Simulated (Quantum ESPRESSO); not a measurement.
## Electric field gradients in Cs₂LiBiF₆

```
CELL_PARAMETERS angstrom
      0.00000     4.54213     4.54213
      4.54213     0.00000     4.54213
      4.54213     4.54213     0.00000
ATOMIC_POSITIONS crystal
  Cs 0.75000 0.75000 0.75000
  Cs 0.25000 0.25000 0.25000
  Li 0.50000 0.50000 0.50000
  Bi 0.00000 0.00000 0.00000
  F  0.74695 0.25305 0.25305
  F  0.25305 0.74695 0.74695
  F  0.25305 0.74695 0.25305
  F  0.74695 0.25305 0.74695
  F  0.25305 0.25305 0.74695
  F  0.74695 0.74695 0.25305
```
Geometry: a computed entry of the Materials Project; it was not checked against measured cells. It is Cs2LiBiF6 in Fm-3m; whether this form has been observed was not checked. Stability against distortions was not tested.

Convention: |Vzz| is the largest principal value, η_Q = (Vxx − Vyy)/Vzz, |C_Q| = |eQVzz/h|. Cores are frozen. Against all-electron runs on small test molecules, this scheme's |Vzz| missed by −6 to +4 % (−29 % in KF) on F.

Quadrupole moments taken as inputs (sizes, barn, from the tables of PySCF and pymatgen): ¹³³Cs 0.00343, ⁷Li 0.0401, ²⁰⁹Bi 0.516.

Task: What do the calculations give at each independent site (field gradients by PBE PAW (JTH datasets; density from pw.x of a modified build of Quantum ESPRESSO, gradients reconstructed from it by a script), 22.5 Ha, k-mesh 4×4×4 through Γ)?

Result: 
```json
[
 {"site": "Cs (atoms 1, 2)", "site symmetry": "-43m", "Vzz (a.u.)": "0", "η_Q": "–", "∣C_Q∣ (MHz)": "0 (¹³³Cs)"},
 {"site": "Li (atom 3)", "site symmetry": "m-3m", "Vzz (a.u.)": "0", "η_Q": "–", "∣C_Q∣ (MHz)": "0 (⁷Li)"},
 {"site": "Bi (atom 4)", "site symmetry": "m-3m", "Vzz (a.u.)": "0", "η_Q": "–", "∣C_Q∣ (MHz)": "0 (²⁰⁹Bi)"},
 {"site": "F (atoms 5, 6, 7, 8, 9, 10)", "site symmetry": "4mm", "Vzz (a.u.)": "0.638", "η_Q": "0.00", "∣C_Q∣ (MHz)": "–"}
]
```
